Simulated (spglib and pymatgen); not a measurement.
Space group Immm (No. 71); a = 5.0261 Å, b = 8.4892 Å, c = 8.6540 Å, α = 90.00°, β = 90.00°, γ = 90.00°

| atom | site | symmetry | x | y | z |
|---|---|---|---|---|---|
| Er | 2a | mmm | 0.0000 | 0.0000 | 0.0000 |
| Ga | 4g | m2m | 0.0000 | 0.3335 | 0.0000 |
| Ga | 4i | mm2 | 0.0000 | 0.0000 | 0.3432 |
| Ga | 4j | mm2 | 0.5000 | 0.0000 | 0.1796 |
| Fe | 4h | m2m | 0.5000 | 0.2438 | 0.0000 |
| Fe | 8k | -1 | 0.2500 | 0.2500 | 0.2500 |

Problem. List all atoms of the conventional cell.

Solution. 26 atoms, in fractional coordinates:

```tsv
atom	x	y	z
Er	0.0000	0.0000	0.0000
Er	0.5000	0.5000	0.5000
Ga	0.0000	0.3335	0.0000
Ga	0.0000	0.6665	0.0000
Ga	0.5000	0.1665	0.5000
Ga	0.5000	0.8335	0.5000
Ga	0.0000	0.0000	0.3432
Ga	0.0000	0.0000	0.6568
Ga	0.5000	0.5000	0.1568
Ga	0.5000	0.5000	0.8432
Ga	0.0000	0.5000	0.3204
Ga	0.0000	0.5000	0.6796
Ga	0.5000	0.0000	0.1796
Ga	0.5000	0.0000	0.8204
Fe	0.0000	0.2562	0.5000
Fe	0.0000	0.7438	0.5000
Fe	0.5000	0.2438	0.0000
Fe	0.5000	0.7562	0.0000
Fe	0.2500	0.2500	0.2500
Fe	0.2500	0.2500	0.7500
Fe	0.2500	0.7500	0.2500
Fe	0.2500	0.7500	0.7500
Fe	0.7500	0.2500	0.2500
Fe	0.7500	0.2500	0.7500
Fe	0.7500	0.7500	0.2500
Fe	0.7500	0.7500	0.7500
```

Coordinates from mp-1104959 of the Materials Project (computed, not measured). (spglib and pymatgen; tolerance 0.01 Å.)
